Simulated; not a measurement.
We look at the energy of one form of SrZrO3 over another. The value is E(A) − E(B), in meV per atom.

A: SrZrO3 (cubic perovskite, Pm-3m), 5 atoms in the cell, k-point mesh 8×8×8 on the run's own vectors.
```yaml
crystal:
  lattice:
    - [4.17219, 0.00000, 0.00000]
    - [0.00000, 4.17219, 0.00000]
    - [0.00000, 0.00000, 4.17219]
  atoms:
    - { symbol: Sr, position: [0.50000, 0.50000, 0.50000] }
    - { symbol: Zr, position: [0.00000, 0.00000, 0.00000] }
    - { symbol: O, position: [0.00000, 0.50000, 0.00000] }
    - { symbol: O, position: [0.50000, 0.00000, 0.00000] }
    - { symbol: O, position: [0.00000, 0.00000, 0.50000] }
```

B: SrZrO3 (Pnma), 20 atoms in the cell, k-point mesh 6×6×4 on the run's own vectors.
```
SrZrO3
1.0
    0.00000     0.00000     5.82222
    5.87809     0.00000     0.00000
    0.00000     8.25579     0.00000
Sr Zr O
4 4 12
Direct
  0.00697   0.53106   0.25000
  0.99303   0.46894   0.75000
  0.50697   0.96894   0.75000
  0.49303   0.03106   0.25000
  0.00000   0.00000   0.00000
  0.50000   0.50000   0.00000
  0.50000   0.50000   0.50000
  0.00000   0.00000   0.50000
  0.21461   0.28518   0.46035
  0.78539   0.71482   0.53965
  0.71461   0.21482   0.53965
  0.28539   0.78518   0.46035
  0.28539   0.78518   0.03965
  0.71461   0.21482   0.96035
  0.78539   0.71482   0.96035
  0.21461   0.28518   0.03965
  0.92488   0.98053   0.25000
  0.07512   0.01947   0.75000
  0.42488   0.51947   0.75000
  0.57512   0.48053   0.25000
```

All numbers come from an electronic-structure code, plane waves with PAW, the program's default PAW set, cutoff 420 eV. The structures are at rest with PBE; other levels are single points on them. Neutral cells; Fermi-Dirac smearing of at most 0.05 eV in the solids, energies taken to zero width. The lattices are those relaxed with PBE, so at other levels the solids can be strained. Larger cells are relaxed from a start prepared with the learned potential CHGNet, on a coarser mesh till forces fall under 0.03 eV/Å, which some starts already meet. The PAW files were made for PBE and serve at the other functionals too. Space groups of crystals are read within 0.01 Å. No zero-point or thermal terms. No structure search was made; lower ones may exist. No phonons were computed, so the higher form may be unstable once its symmetry is let go.

Q: Give the value at the level LDA.

A: 67 meV/atom for A less B, so SrZrO3 (Pnma) (B) lies lower.
